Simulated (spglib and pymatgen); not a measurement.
Simulated powder pattern, Fe Kα, λ = 1.93735 Å (kinematic, ideal powder, no thermal factors, no anomalous dispersion; the 14 strongest lines at most, above 1 %, up to 2θ = 90°):

```json
[
 {"2θ (°)": "22.09", "I/Imax (%)": "26"},
 {"2θ (°)": "27.59", "I/Imax (%)": "51"},
 {"2θ (°)": "35.98", "I/Imax (%)": "62"},
 {"2θ (°)": "42.32", "I/Imax (%)": "100"},
 {"2θ (°)": "42.63", "I/Imax (%)": "40"},
 {"2θ (°)": "51.80", "I/Imax (%)": "44"},
 {"2θ (°)": "58.97", "I/Imax (%)": "11"},
 {"2θ (°)": "59.69", "I/Imax (%)": "14"},
 {"2θ (°)": "63.53", "I/Imax (%)": "18"},
 {"2θ (°)": "69.03", "I/Imax (%)": "51"},
 {"2θ (°)": "76.30", "I/Imax (%)": "15"},
 {"2θ (°)": "81.47", "I/Imax (%)": "17"},
 {"2θ (°)": "86.32", "I/Imax (%)": "17"},
 {"2θ (°)": "87.36", "I/Imax (%)": "12"}
]
```

### Question
Which structure gives this pattern?
A. BaSi3Pt, I4mm (No. 107), a = b = 4.4356 Å, c = 10.1108 Å, α = β = γ = 90.00°
B. BaSiPt, P2₁3 (No. 198), a = b = c = 6.6917 Å, α = β = γ = 90.00°
C. Ba2SiTe4, P2₁/m (No. 11), a = 7.6100 Å, b = 7.7045 Å, c = 9.7190 Å, α = γ = 90.00°, β = 108.64°
D. BaGaSi, P-6m2 (No. 187), a = b = 4.2378 Å, c = 5.1821 Å, α = β = 90.00°, γ = 120.00°

### Answer
A, BaSi3Pt, I4mm (No. 107), a = b = 4.4356 Å, c = 10.1108 Å, α = β = γ = 90.00°

Other candidates: Ba2SiTe4, DFT-relaxed, Materials Project mp-14448; BaSiPt, DFT-relaxed, Materials Project mp-1101912; BaGaSi, DFT-relaxed, Materials Project mp-1227940.

Coordinates from mp-1069809 of the Materials Project (computed, not measured). By spglib and pymatgen, symprec 0.01 Å.
